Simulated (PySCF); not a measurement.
Gas-phase reaction: 2 AlCl2 + 2 C3H6 (propylene) = Al(CH3)2Cl + AlCl3 + 2 C2H3 (vinyl)

Computed with PySCF and rigid-rotor harmonic-oscillator thermochemistry at 1 bar. † marks an energy on the PBE0/def2-TZVP geometry and frequencies; other levels use their own. 6-31G* has spherical d functions here. Open shells (unrestricted): AlCl2 (multiplicity 2), C2H3 (vinyl) (multiplicity 2); the rest are closed-shell singlets. B3LYP is the form with VWN-RPA correlation. Methyl groups turn as free rotors in Al(CH3)2Cl. Al(CH3)2Cl: computed as isolated molecules; such fragments, hydroxides, amides, oligomers or adducts are transient or little studied in the gas. The harmonic model lacks anharmonicity and excited electronic states, which grow with temperature; levels with a mode under 35 cm⁻¹ are left out. Internal rotation in C3H6 (propylene) is treated as a harmonic vibration of one conformer, which makes the entropy rough.

ΔH° and ΔS° at 298 K: B3LYP/6-31G* 197 kJ, 16 J/K; B3LYP/def2-TZVP† 165 kJ, 18 J/K; BLYP/def2-TZVP† 166 kJ, 18 J/K; M06-2X/def2-TZVP† 179 kJ, 18 J/K; PBE/def2-SVP 196 kJ, 18 J/K.

Q: With the heat capacities included, give log10 K (1 bar) at 500, 1000, 1600, 1800, 2000 K from B3LYP/6-31G*, B3LYP/def2-TZVP†, BLYP/def2-TZVP†, M06-2X/def2-TZVP†, PBE/def2-SVP.

A: 
```
T (K)  B3LYP/6-31G*  B3LYP/def2-TZVP†  BLYP/def2-TZVP†  M06-2X/def2-TZVP†  PBE/def2-SVP
-----  ------------  ----------------  ---------------  -----------------  ------------
500           -19.6             -16.2            -16.3              -17.7         -19.4
1000           -8.9              -7.2             -7.2               -7.9          -8.8
1600           -4.9              -3.7             -3.8               -4.2          -4.7
1800           -4.1              -3.1             -3.1               -3.5          -4.0
2000           -3.5              -2.6             -2.6               -3.0          -3.4
```
